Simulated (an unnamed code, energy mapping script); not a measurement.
## Spin model of RbGdSe2 from collinear orders

Wanted: the magnetic order of RbGdSe2, its couplings and an estimate of its ordering temperature, by PBE+U (6 eV).

Method: PBE with U = 6 eV on Gd f, ortho-atomic projectors; plane waves, U on orthogonalised atomic orbitals unless named otherwise, collinear spin, no spin–orbit coupling, in the unnamed code.

Most raw output is cut from this account.

### 1. Starting point

Symmetry: R-3m, No. 166, trigonal system. Conventional cell: a = 4.247 Å, b = 4.247 Å, c = 23.689 Å, α = 90.00°, β = 90.00°, γ = 120.00°. Nearest to Rb lie 6 Se at 3.41 Å. Nearest to Gd lie 6 Se at 2.91 Å. Se has 3 Gd at 2.91 Å and 3 Rb at 3.41 Å nearest. Farther neighbours and most contacts between anions are not listed.

A Hubbard U penalises fractional filling of the shell. It raises the cost of virtual hops to the neighbours, so couplings that rest on such hops usually weaken.

### 2. Which atoms carry moments

One run in the crystal's own cell, under PBE with U = 5.4 eV on Gd f, ortho-atomic projectors, shows which elements keep a moment. Transition or f elements with 0.3 μB or more enter the spin model; moments induced on other atoms do not.

The input, input.yaml:

```yaml
crystal:
  lattice:
    - [2.12365, 1.226089899, 7.896333333]
    - [-2.12365, 1.226089899, 7.896333333]
    - [0.0, -2.452179798, 7.896333333]
  atoms:
    - { symbol: Rb, position: [0.0, 0.0, 0.0] }
    - { symbol: Gd, position: [0.5, 0.5, 0.5], spin: 7.0 }
    - { symbol: Se, position: [0.23314, 0.23314, 0.23314] }
    - { symbol: Se, position: [0.76686, 0.76686, 0.76686] }
magnetization:
  spin_polarized: true
kpoints:
  mp_grid: { grid: [7, 7, 7] }
hamiltonian:
  xc: pbe
  hubbard:
    sites: [{ species: Gd, l: f, u_eff: 5.4 }]
    projectors: ortho-atomic
scf:
  occupations: { method: fermi_dirac, width: 0.05 }
output:
  eigenvalues: true
```

Started as:

```sh
dft run input.yaml --threads 4 --pin off --max-ram 8192MiB --backend cpu --events-out ev --progress --plain --runs-dir out
```

The job ended after 8.8 s (4 threads of Arm Neoverse V1, shared host; peak memory 0.73 GiB; 33 s of CPU time).

Spin moment in the sphere by atom:

| atom | spin moment in the sphere (μB) |
| --- | --- |
| Rb1 | 0.00 |
| Gd2 | 7.01 |
| Se3 | -0.04 |
| Se4 | -0.04 |

The run ends ferromagnetic; Gd carries the moments.

### 3. One set of occupation matrices for all orders

A corrected shell can settle in several orbital fillings. One parallel run, with an occupation width a fifth wider than the orders use, therefore is to supply the occupation matrices. All orders start from them.

input.yaml, as its differences from that of step 2:

```diff
@@ -17,6 +17,6 @@
   hubbard:
-    sites: [{ species: Gd, l: f, u_eff: 5.4 }]
+    sites: [{ species: Gd, l: f, u_eff: 6.0 }]
     projectors: ortho-atomic
 scf:
-  occupations: { method: fermi_dirac, width: 0.05 }
+  occupations: { method: fermi_dirac, width: 0.06 }
 output:
```

Run time: 7.9 s. Hardware: 4 threads; peak memory 0.72 GiB.

Read from the output:

```
final state                       : ferromagnetic
electrons in the corrected shells : 7.031 e
largest moment                    : 7.012 μB
```

### 4. Parallel start in cell A (8 atoms)

Each cell gets its own parallel run on the same mesh, so that most of the mesh error cancels in the differences.

The input, input.yaml:

```yaml
crystal:
  lattice:
    - [-4.2473, 0.0, 0.0]
    - [0.0, 7.356539394, 0.0]
    - [2.12365, -1.226089899, -7.896333333]
  atoms:
    - { symbol: Rb, position: [0.0, 0.0, 0.0] }
    - { symbol: Rb, position: [0.5, 0.5, 0.0] }
    - { symbol: Gd, position: [0.25, 0.75, 0.5], spin: 7.0 }
    - { symbol: Gd, position: [0.75, 0.25, 0.5], spin: 7.0 }
    - { symbol: Se, position: [0.65029, 0.88343, 0.30058] }
    - { symbol: Se, position: [0.15029, 0.38343, 0.30058] }
    - { symbol: Se, position: [0.84971, 0.61657, 0.69942] }
    - { symbol: Se, position: [0.34971, 0.11657, 0.69942] }
magnetization:
  spin_polarized: true
kpoints:
  mp_grid: { grid: [6, 4, 6] }
hamiltonian:
  xc: pbe
  hubbard:
    sites:
      - { species: Gd, l: f, u_eff: 6.0 }
      - { site: 2, l: f, u_eff: 6.0, starting_ns: [{ spin: up, occupation_matrix: gd2_major }, { spin: down, occupation_matrix: gd2_minor }] }
      - { site: 3, l: f, u_eff: 6.0, starting_ns: [{ spin: up, occupation_matrix: gd2_major }, { spin: down, occupation_matrix: gd2_minor }] }
    projectors: ortho-atomic
    occupation_matrices:
      gd2_major:
        matrix:
          - [0.999, 0.0, 0.0, 0.0, 0.0, 0.0, 0.0]
          - [0.0, 0.999, 0.0, 0.0, 0.0, 0.0, 0.0]
          - [0.0, 0.0, 0.999, 0.0, 0.0, 0.0, 0.0]
          - [0.0, 0.0, 0.0, 0.999, 0.0, 0.0, 0.0]
          - [0.0, 0.0, 0.0, 0.0, 0.999, 0.0, 0.0]
          - [0.0, 0.0, 0.0, 0.0, 0.0, 0.999, 0.0]
          - [0.0, 0.0, 0.0, 0.0, 0.0, 0.0, 0.999]
      gd2_minor:
        matrix:
          - [0.005, 0.0, 0.0, 0.0, 0.0, 0.0, 0.005]
          - [0.0, 0.004, 0.0, 0.0, -0.002, 0.0, 0.0]
          - [0.0, 0.0, 0.004, -0.002, 0.0, 0.0, 0.0]
          - [0.0, 0.0, -0.002, 0.008, 0.0, 0.0, 0.0]
          - [0.0, -0.002, 0.0, 0.0, 0.008, 0.0, 0.0]
          - [0.0, 0.0, 0.0, 0.0, 0.0, 0.003, 0.0]
          - [0.005, 0.0, 0.0, 0.0, 0.0, 0.0, 0.007]
scf:
  occupations: { method: fermi_dirac, width: 0.05 }
output:
  eigenvalues: true
  write_density: true
  write_potential: true
  elf: true
  volumetric_format: npy
```

The job ended after 39 s (4 threads; peak memory 1.8 GiB; 2.6 min of CPU time).

Spin moment in the sphere by atom:

| atom | spin moment in the sphere (μB) |
| --- | --- |
| Rb1 | 0.00 |
| Rb2 | 0.00 |
| Gd3 | 7.01 |
| Gd4 | 7.01 |
| Se5 | -0.04 |
| Se6 | -0.04 |
| Se7 | -0.04 |
| Se8 | -0.04 |

The run ends ferromagnetic.

Spin density in the ab plane at fractional z = 0.000, with atoms of Rb within 0.2 Å of it.

Values in units of 1e-4 e/Å³, 24 rows by 14 columns, each cell a mean:
```
-4.6 -5.6 -3.5 -0.6  0.1 -0.1 -0.4 -0.5 -0.3  0.0  0.1 -1.3 -4.7 -5.5
-5.2 -4.2 -1.7 -0.1  0.1 -0.2 -0.5 -0.6 -0.4 -0.1  0.1 -0.4 -2.7 -4.8
-1.6 -0.9 -0.1  0.1 -0.1 -0.4 -0.6 -0.6 -0.5 -0.2  0.0  0.1 -0.4 -1.2
 0.0  0.1  0.1  0.0 -0.2 -0.5 -0.7 -0.7 -0.6 -0.4 -0.2  0.0  0.1  0.1
 0.0  0.0 -0.2 -0.3 -0.4 -0.6 -0.6 -0.7 -0.6 -0.5 -0.4 -0.2 -0.1  0.0
-0.3 -0.4 -0.4 -0.5 -0.5 -0.5 -0.5 -0.5 -0.5 -0.5 -0.5 -0.4 -0.4 -0.4
-0.6 -0.6 -0.5 -0.4 -0.3 -0.2 -0.1 -0.1 -0.2 -0.3 -0.4 -0.5 -0.6 -0.6
-0.7 -0.6 -0.5 -0.3 -0.1  0.1  0.1  0.1  0.1  0.0 -0.1 -0.3 -0.5 -0.7
-0.7 -0.6 -0.3  0.0  0.1  0.0 -0.5 -0.7 -0.3  0.1  0.1 -0.1 -0.4 -0.6
-0.6 -0.4 -0.1  0.1 -0.1 -1.8 -3.6 -4.1 -3.1 -1.0  0.0  0.1 -0.2 -0.5
-0.5 -0.3  0.0  0.1 -1.0 -4.2 -5.7 -5.5 -5.5 -2.9 -0.4  0.1 -0.2 -0.4
-0.5 -0.3  0.0  0.0 -1.7 -5.3 -4.6 -2.7 -5.3 -4.1 -0.8  0.1 -0.1 -0.4
-0.5 -0.3  0.0  0.1 -1.4 -4.9 -5.4 -4.4 -5.6 -3.6 -0.6  0.1 -0.1 -0.4
-0.6 -0.4 -0.1  0.1 -0.4 -2.5 -4.6 -5.1 -4.1 -1.5 -0.1  0.1 -0.2 -0.5
-0.6 -0.5 -0.2  0.0  0.1 -0.5 -1.4 -1.8 -1.1 -0.2  0.1  0.0 -0.4 -0.6
-0.7 -0.6 -0.4 -0.2  0.0  0.1  0.1  0.1  0.1  0.1 -0.1 -0.3 -0.5 -0.7
-0.7 -0.6 -0.5 -0.4 -0.2 -0.1  0.0  0.0  0.0 -0.2 -0.3 -0.4 -0.6 -0.6
-0.5 -0.5 -0.5 -0.5 -0.4 -0.4 -0.4 -0.3 -0.4 -0.4 -0.5 -0.5 -0.5 -0.5
-0.1 -0.2 -0.2 -0.4 -0.5 -0.6 -0.6 -0.6 -0.6 -0.5 -0.4 -0.3 -0.2 -0.1
 0.2  0.1  0.0 -0.1 -0.3 -0.5 -0.7 -0.7 -0.6 -0.5 -0.3 -0.1  0.1  0.1
-0.8 -0.4  0.1  0.1 -0.1 -0.4 -0.6 -0.7 -0.6 -0.3  0.0  0.1 -0.1 -0.6
-4.0 -2.9 -0.9  0.1  0.1 -0.2 -0.5 -0.6 -0.5 -0.1  0.1 -0.1 -1.6 -3.4
-5.4 -5.5 -3.0 -0.4  0.1 -0.2 -0.4 -0.5 -0.3  0.0  0.1 -1.1 -4.3 -5.7
-2.8 -5.3 -4.1 -0.8  0.1 -0.1 -0.4 -0.5 -0.3  0.0  0.0 -1.7 -5.2 -4.6
```
Columns run along a (4.2 Å), rows up along b (7.4 Å). Atoms in or near the plane, at fractional coordinates: Rb at (0.00, 0.00), Rb at (0.50, 0.50).

ELF in the ab plane at fractional z = 0.000, with atoms of Rb within 0.2 Å of it. It is the smooth field of the valence electrons, not physical close to the nuclei.

Ten even steps from '_' (0.01) to '@' (0.86), each cell a mean:
```
--**@@@@++..______::##@@@@++
%%@@@@%%==________..++@@@@@@
@@@@%%++..__________::**@@@@
####==..______________::++##
::..____________________..::
____________________________
______________..____________
________..--++++++--..______
______..++%%@@@@@@##==______
____..==%%@@@@@@@@@@##--____
____::##@@@@##++%%@@@@++____
____::##@@%%::__++@@@@**..__
____::##@@@@++::**@@@@++..__
____..++@@@@@@@@@@@@%%--____
______--##@@@@@@@@%%++..____
________::++####**==..______
__________..::::..__________
____________________________
..________________________..
++++::________________..--++
@@@@##==..__________::++%%@@
@@@@@@##--__________==%%@@@@
++##@@@@++________::##@@@@**
__++@@@@**..______::##@@%%--
```
Columns run along a (4.2 Å), rows up along b (7.4 Å). Atoms in or near the plane, at fractional coordinates: Rb at (0.00, 0.00), Rb at (0.50, 0.50).

### 5. Compensated +− start in cell A (8 atoms)

This order reverses 4 of the 6 neighbours at 4.25 Å, 4 of the 6 neighbours at 7.36 Å and 2 of the 6 neighbours at 8.27 Å, counted for an average magnetic atom.

input.yaml, as its differences from that of step 4:

```diff
@@ -9,3 +9,3 @@
     - { symbol: Gd, position: [0.25, 0.75, 0.5], spin: 7.0 }
-    - { symbol: Gd, position: [0.75, 0.25, 0.5], spin: 7.0 }
+    - { symbol: Gd, position: [0.75, 0.25, 0.5], spin: -7.0 }
     - { symbol: Se, position: [0.65029, 0.88343, 0.30058] }
@@ -24,3 +24,3 @@
       - { site: 2, l: f, u_eff: 6.0, starting_ns: [{ spin: up, occupation_matrix: gd2_major }, { spin: down, occupation_matrix: gd2_minor }] }
-      - { site: 3, l: f, u_eff: 6.0, starting_ns: [{ spin: up, occupation_matrix: gd2_major }, { spin: down, occupation_matrix: gd2_minor }] }
+      - { site: 3, l: f, u_eff: 6.0, starting_ns: [{ spin: up, occupation_matrix: gd2_minor }, { spin: down, occupation_matrix: gd2_major }] }
     projectors: ortho-atomic
```

It took 21 s on 4 threads; peak memory 1.7 GiB.

Spin moment in the sphere by atom:

| atom | spin moment in the sphere (μB) |
| --- | --- |
| Rb1 | 0.00 |
| Rb2 | 0.00 |
| Gd3 | 7.02 |
| Gd4 | -7.02 |
| Se5 | -0.01 |
| Se6 | 0.01 |
| Se7 | -0.01 |
| Se8 | 0.01 |

The run ends antiferromagnetic, 0.85 meV a magnetic atom below the parallel order of its cell.

Spin density in the ab plane at fractional z = 0.000, with atoms of Rb within 0.2 Å of it.

Values in units of 1e-4 e/Å³, 24 rows by 14 columns, each cell a mean:
```
-1.6 -0.3  0.7  0.4  0.0 -0.1 -0.2 -0.3 -0.2 -0.1  0.1  0.6  0.5 -0.8
-2.8 -1.0  0.5  0.4  0.0 -0.3 -0.4 -0.4 -0.4 -0.2  0.1  0.5  0.1 -1.7
-1.7 -0.8  0.1  0.1 -0.2 -0.4 -0.5 -0.5 -0.4 -0.3 -0.1  0.1 -0.2 -1.1
-0.4 -0.2  0.0 -0.1 -0.2 -0.3 -0.3 -0.3 -0.3 -0.3 -0.1  0.0 -0.1 -0.3
 0.1  0.1  0.0 -0.1 -0.1 -0.1 -0.1 -0.1 -0.1 -0.2 -0.1  0.0  0.0  0.1
 0.1  0.1  0.0 -0.1 -0.1  0.0  0.1  0.1  0.0  0.0 -0.1 -0.1  0.0  0.1
 0.0  0.0 -0.1 -0.1 -0.1  0.0  0.1  0.1  0.1  0.0 -0.1 -0.1 -0.1  0.0
-0.3 -0.3 -0.2 -0.1 -0.1  0.0 -0.1 -0.2 -0.1  0.0 -0.1 -0.2 -0.2 -0.3
-0.4 -0.4 -0.3 -0.1  0.0 -0.1 -0.8 -1.1 -0.5  0.0  0.0 -0.2 -0.3 -0.4
-0.5 -0.4 -0.2  0.0  0.4 -0.1 -1.7 -2.6 -1.1  0.3  0.3 -0.1 -0.3 -0.4
-0.3 -0.3 -0.1  0.1  0.6  0.5 -1.2 -2.3 -0.6  0.7  0.5  0.0 -0.2 -0.3
 0.0  0.0  0.0  0.0  0.1  0.1 -0.1 -0.2  0.0  0.2  0.1  0.0  0.0  0.0
 0.2  0.2  0.1 -0.1 -0.6 -0.5  0.7  1.5  0.2 -0.7 -0.4  0.0  0.1  0.2
 0.5  0.4  0.2 -0.1 -0.5 -0.1  1.8  2.8  1.1 -0.5 -0.3  0.1  0.3  0.4
 0.5  0.4  0.3  0.1 -0.1  0.2  1.2  1.8  0.8 -0.1 -0.1  0.2  0.3  0.5
 0.3  0.3  0.3  0.1  0.0  0.1  0.2  0.4  0.2  0.0  0.1  0.2  0.3  0.3
 0.1  0.1  0.2  0.1  0.0  0.0 -0.1 -0.1 -0.1  0.0  0.1  0.1  0.1  0.1
-0.1  0.0  0.0  0.1  0.1  0.0 -0.1 -0.1 -0.1  0.0  0.1  0.1  0.0 -0.1
-0.1 -0.1  0.0  0.1  0.1  0.1  0.0  0.0  0.0  0.1  0.1  0.1  0.0 -0.1
 0.1  0.1  0.0  0.1  0.2  0.2  0.3  0.3  0.3  0.2  0.1  0.1  0.0  0.1
 1.2  0.6  0.0  0.0  0.2  0.3  0.4  0.5  0.4  0.3  0.1 -0.1  0.1  0.8
 2.6  1.1 -0.3 -0.2  0.1  0.3  0.4  0.5  0.4  0.2  0.0 -0.3  0.1  1.7
 2.1  0.5 -0.7 -0.4  0.0  0.2  0.3  0.3  0.3  0.1 -0.1 -0.6 -0.5  1.1
 0.4  0.0 -0.3 -0.1  0.0  0.0  0.1  0.1  0.1  0.0  0.0 -0.2 -0.2  0.2
```
Columns run along a (4.2 Å), rows up along b (7.4 Å). Atoms in or near the plane, at fractional coordinates: Rb at (0.00, 0.00), Rb at (0.50, 0.50).

ELF in the ab plane at fractional z = 0.000, with atoms of Rb within 0.2 Å of it. It is the smooth field of the valence electrons, not physical close to the nuclei.

Ten even steps from '_' (0.01) to '@' (0.86), each cell a mean:
```
--**@@@@++..______::##@@@@++
%%@@@@%%==________..++@@@@@@
@@@@%%++..__________::**@@@@
####==..______________::++##
::..____________________..::
____________________________
______________..____________
________..--++++++--..______
______..++%%@@@@@@##==______
____..==%%@@@@@@@@@@##--____
____::##@@@@##++%%@@@@++____
____::##@@%%::__++@@@@**..__
____::##@@@@++::**@@@@++..__
____..++@@@@@@@@@@@@%%--____
______--##@@@@@@@@%%++..____
________::++####**==..______
__________..::::..__________
____________________________
..________________________..
++++::________________..--++
@@@@##==..__________::++%%@@
@@@@@@##--__________==%%@@@@
++##@@@@++________::##@@@@**
__++@@@@**..______::##@@%%--
```
Columns run along a (4.2 Å), rows up along b (7.4 Å). Atoms in or near the plane, at fractional coordinates: Rb at (0.00, 0.00), Rb at (0.50, 0.50).

### 6. Another try at this order

The input is changed once more, to see how this run answers a poor choice.

input.yaml, as its differences from that of step 5:

```diff
@@ -6,3 +6,3 @@
   atoms:
-    - { symbol: Rb, position: [0.0, 0.0, 0.0] }
+    - { symbol: Xx, position: [0.0, 0.0, 0.0] }
     - { symbol: Rb, position: [0.5, 0.5, 0.0] }
@@ -47,7 +47,4 @@
   occupations: { method: fermi_dirac, width: 0.05 }
+  max_iter: 60
 output:
   eigenvalues: true
-  write_density: true
-  write_potential: true
-  elf: true
-  volumetric_format: npy
```

Elapsed: 0.02 s, on 4 threads; peak memory 0.02 GiB.

The run ended with an error.

The program's message: “Error: YAML parse error: error: line 7 column 17: `Xx` is not an element symbol (H … Og, case-exact)”

The change that led to it: crystal.atoms[0].symbol = "Xx".

### 7. Run 3 (parallel; cell B, 12 atoms)

The parallel order again, as the reference for this cell.

The input, input.yaml:

```yaml
crystal:
  lattice:
    - [-6.37095, -3.678269697, 0.0]
    - [-6.37095, 3.678269697, 0.0]
    - [-2.12365, -1.226089899, -7.896333333]
  atoms:
    - { symbol: Rb, position: [0.666666667, 0.666666667, 0.0] }
    - { symbol: Rb, position: [0.333333333, 0.333333333, 0.0] }
    - { symbol: Rb, position: [0.0, 0.0, 0.0] }
    - { symbol: Gd, position: [0.166666667, 0.666666667, 0.5], spin: 7.0 }
    - { symbol: Gd, position: [0.833333333, 0.333333333, 0.5], spin: 7.0 }
    - { symbol: Gd, position: [0.5, 0.0, 0.5], spin: 7.0 }
    - { symbol: Se, position: [0.899806667, 0.666666667, 0.30058] }
    - { symbol: Se, position: [0.566473333, 0.333333333, 0.30058] }
    - { symbol: Se, position: [0.23314, 0.0, 0.30058] }
    - { symbol: Se, position: [0.433526667, 0.666666667, 0.69942] }
    - { symbol: Se, position: [0.100193333, 0.333333333, 0.69942] }
    - { symbol: Se, position: [0.76686, 0.0, 0.69942] }
magnetization:
  spin_polarized: true
kpoints:
  mp_grid: { grid: [4, 4, 4] }
hamiltonian:
  xc: pbe
  hubbard:
    sites:
      - { species: Gd, l: f, u_eff: 6.0 }
      - { site: 3, l: f, u_eff: 6.0, starting_ns: [{ spin: up, occupation_matrix: gd2_major }, { spin: down, occupation_matrix: gd2_minor }] }
      - { site: 4, l: f, u_eff: 6.0, starting_ns: [{ spin: up, occupation_matrix: gd2_major }, { spin: down, occupation_matrix: gd2_minor }] }
      - { site: 5, l: f, u_eff: 6.0, starting_ns: [{ spin: up, occupation_matrix: gd2_major }, { spin: down, occupation_matrix: gd2_minor }] }
    projectors: ortho-atomic
    occupation_matrices:
      gd2_major:
        matrix:
          - [0.999, 0.0, 0.0, 0.0, 0.0, 0.0, 0.0]
          - [0.0, 0.999, 0.0, 0.0, 0.0, 0.0, 0.0]
          - [0.0, 0.0, 0.999, 0.0, 0.0, 0.0, 0.0]
          - [0.0, 0.0, 0.0, 0.999, 0.0, 0.0, 0.0]
          - [0.0, 0.0, 0.0, 0.0, 0.999, 0.0, 0.0]
          - [0.0, 0.0, 0.0, 0.0, 0.0, 0.999, 0.0]
          - [0.0, 0.0, 0.0, 0.0, 0.0, 0.0, 0.999]
      gd2_minor:
        matrix:
          - [0.005, 0.0, 0.0, 0.0, 0.0, 0.0, 0.005]
          - [0.0, 0.004, 0.0, 0.0, -0.002, 0.0, 0.0]
          - [0.0, 0.0, 0.004, -0.002, 0.0, 0.0, 0.0]
          - [0.0, 0.0, -0.002, 0.008, 0.0, 0.0, 0.0]
          - [0.0, -0.002, 0.0, 0.0, 0.008, 0.0, 0.0]
          - [0.0, 0.0, 0.0, 0.0, 0.0, 0.003, 0.0]
          - [0.005, 0.0, 0.0, 0.0, 0.0, 0.0, 0.007]
scf:
  occupations: { method: fermi_dirac, width: 0.05 }
output:
  eigenvalues: true
```

It took 46 s on 4 threads; peak memory 2.4 GiB.

The run ends ferromagnetic. For each magnetic atom its energy differs from the parallel run of the first cell by -0.66 meV, an error that one common reference would have brought in.

### 8. Run 4 (uncompensated ++−; cell B, 12 atoms)

This order reverses 4 of the 6 neighbours at 4.25 Å, 0 of the 6 neighbours at 7.36 Å and 2.67 of the 6 neighbours at 8.27 Å, counted for an average magnetic atom.

input.yaml, as its differences from that of step 7:

```diff
@@ -11,3 +11,3 @@
     - { symbol: Gd, position: [0.833333333, 0.333333333, 0.5], spin: 7.0 }
-    - { symbol: Gd, position: [0.5, 0.0, 0.5], spin: 7.0 }
+    - { symbol: Gd, position: [0.5, 0.0, 0.5], spin: -7.0 }
     - { symbol: Se, position: [0.899806667, 0.666666667, 0.30058] }
@@ -29,3 +29,3 @@
       - { site: 4, l: f, u_eff: 6.0, starting_ns: [{ spin: up, occupation_matrix: gd2_major }, { spin: down, occupation_matrix: gd2_minor }] }
-      - { site: 5, l: f, u_eff: 6.0, starting_ns: [{ spin: up, occupation_matrix: gd2_major }, { spin: down, occupation_matrix: gd2_minor }] }
+      - { site: 5, l: f, u_eff: 6.0, starting_ns: [{ spin: up, occupation_matrix: gd2_minor }, { spin: down, occupation_matrix: gd2_major }] }
     projectors: ortho-atomic
```

Wall time 50 s (4 threads); peak memory 2.4 GiB.

The run ends ferrimagnetic, 0.88 meV a magnetic atom below the parallel order of its cell.

(Continued in part 2 of 2.)

[Logs and program files are shortened in this print: banners, set-up blocks, solver, clock and traceback lines can be left out without a mark of their own.]

[Logs are printed without paths, hosts, clocks, repeated set-up lines and the standing remarks that a program may print on its own settings, such as how far it seeks lower states.]

[Hosts, paths, dates, database ids (printed as entryN), source tags and the programs' standing remarks are cut or masked in the printed files.]

[Where a cell is said to come from a database of computed structures, the database is the Materials Project.]
